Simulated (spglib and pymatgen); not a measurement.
The cell below is in an arbitrary setting: basis, origin, orientation and order of atoms are not standard.

```xyz
32
Lattice="-6.3998 -6.1814 -4.7633 2.5944 -12.3831 -8.7994 -11.9699 0.5936 6.0221" Properties=species:S:1:pos:R:3 pbc="T T T"
Cl   -10.0811   -10.3571    -4.2948
Cl   -14.1793    -7.1895    -1.4906
Cl    -5.4356    -4.5421    -2.8779
Cl    -6.9394   -13.7576    -8.8731
O     -8.0413    -6.6375    -1.0869
O     -7.3561   -10.9948    -6.6394
O    -12.3731    -3.5090     1.2570
O     -4.9226    -9.6802    -6.2661
O     -7.2293    -4.2048     0.0140
O    -10.6389    -7.6907    -2.2278
O     -9.6644   -13.1199    -6.5285
O     -3.3914   -13.7285    -8.4185
O     -6.3816   -16.4241   -10.9401
O     -6.6742   -10.4244    -4.0069
O     -0.8421    -2.0413    -0.8621
O    -12.0979   -14.4346    -6.9018
O     -2.5794   -11.2958    -7.3176
O     -0.5908   -12.8087    -8.6100
O    -10.0299    -5.1247     0.2055
O     -3.9465    -7.5090    -4.3977
Sr   -11.9512   -12.5579    -5.0806
Sr    -8.0829    -8.2076    -3.1450
Sr    -2.5965    -5.3220    -3.7549
Sr   -12.5213    -9.5105    -2.6316
Sr    -2.5378    -9.7257    -5.2595
Sr    -5.0693   -11.5568    -8.0873
Sr    -8.0243   -12.6114    -4.6497
Sr    -4.4992   -14.6042   -10.5362
V    -10.4734   -14.2873    -7.5324
V     -2.0500   -12.9284    -7.6536
V     -8.5707    -5.0050    -0.7510
V     -6.5471    -9.8275    -5.6355
```

Task: Determine the space group and list the independent atoms.

Result: Orthorhombic, point group mmm, Pearson symbol oP32; the primitive cell holds 32 atoms. Sites, in one of the equivalent choices of origin:

Space group Pbcm (No. 57); a = 6.652 Å, b = 7.590 Å, c = 11.647 Å, α = 90.00°, β = 90.00°, γ = 90.00°

```csv
atom,site,symmetry,x,y,z
Sr,4d,..m,0.1377,0.4666,0.2500
Sr,4c,2..,0.6243,0.2500,0.0000
V,4c,2..,0.1279,0.2500,0.0000
Cl,4d,..m,0.4929,0.1918,0.2500
O,8e,1,0.2852,0.4273,0.0296
O,8e,1,0.0283,0.7259,0.1197
```

The structure is the DFT-relaxed one (GGA, GGA+U or r2SCAN) of Materials Project entry mp-558952. Analysis: spglib and pymatgen, 0.01 Å.
